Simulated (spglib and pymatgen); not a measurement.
Total pair distribution g(r) of the ideal crystal, all pairs weighted alike, broadened by a Gaussian of σ = 0.08 Å:

```csv
r (Å),g(r)
1.5,0.00
1.6,0.16
1.7,1.49
1.8,3.22
1.9,3.09
2.0,1.95
2.1,0.37
2.2,0.02
2.3,0.00
2.4,0.00
2.5,0.00
2.6,0.00
2.7,0.03
2.8,0.46
2.9,1.83
3.0,2.08
3.1,1.84
3.2,1.62
3.3,1.01
3.4,0.96
3.5,1.10
3.6,0.82
3.7,0.36
3.8,0.27
3.9,0.73
4.0,1.35
4.1,1.63
4.2,1.58
4.3,1.16
4.4,0.69
4.5,0.71
4.6,0.52
4.7,0.36
4.8,0.79
4.9,0.87
5.0,0.62
5.1,0.57
5.2,0.64
5.3,0.75
5.4,0.80
5.5,0.85
5.6,1.37
5.7,2.62
5.8,2.78
5.9,1.69
6.0,0.91
```

Question: Which structure gives this pair distribution?
A. RbAl(MoO4)2, P-3m1 (No. 164), a = b = 5.6537 Å, c = 7.4760 Å, α = β = 90.00°, γ = 120.00°
B. RbLiMoO4, Cc (No. 9), a = 9.9424 Å, b = 5.8003 Å, c = 10.2333 Å, α = γ = 90.00°, β = 110.76°
C. RbFe(MoO4)2, P-3m1 (No. 164), a = b = 5.7884 Å, c = 7.8773 Å, α = β = 90.00°, γ = 120.00°
D. RbSc(MoO4)2, P-3m1 (No. 164), a = b = 5.9060 Å, c = 7.8040 Å, α = β = 90.00°, γ = 120.00°

Answer: B, RbLiMoO4, Cc (No. 9), a = 9.9424 Å, b = 5.8003 Å, c = 10.2333 Å, α = γ = 90.00°, β = 110.76°

Other candidates: RbSc(MoO4)2, DFT-relaxed, Materials Project mp-1209180; RbFe(MoO4)2, DFT-relaxed, Materials Project mp-18868; RbAl(MoO4)2, DFT-relaxed, Materials Project mp-1209248.

Coordinates from mp-556209 of the Materials Project (computed, not measured). (spglib and pymatgen; tolerance 0.01 Å.)
